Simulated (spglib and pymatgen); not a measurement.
Space group I4/mmm (No. 139); a = b = 3.672 Å, c = 16.013 Å, α = β = γ = 90.00°

| atom | site | symmetry | x | y | z |
|---|---|---|---|---|---|
| Cs | 2a | 4/mmm | 0.0000 | 0.0000 | 0.0000 |
| Fe | 4d | -4m2 | 0.0000 | 0.5000 | 0.2500 |
| As | 4e | 4mm | 0.0000 | 0.0000 | 0.3444 |

**Question.** Decompose the zone-centre vibrations into irreducible representations and say which are IR or Raman active.

**Answer.** Point group 4/mmm, 5 atoms in the primitive cell, 15 modes. Γ = A1g + B1g + 2Eg + 3A2u + 3Eu. Acoustic: A2u + Eu. IR active: 2A2u + 2Eu. Raman active: A1g + B1g + 2Eg. Silent: none. (Labels as in phonopy's character tables, standard setting.)

Coordinates from mp-28884 of the Materials Project (computed, not measured). Worked out with spglib and pymatgen to 0.01 Å.
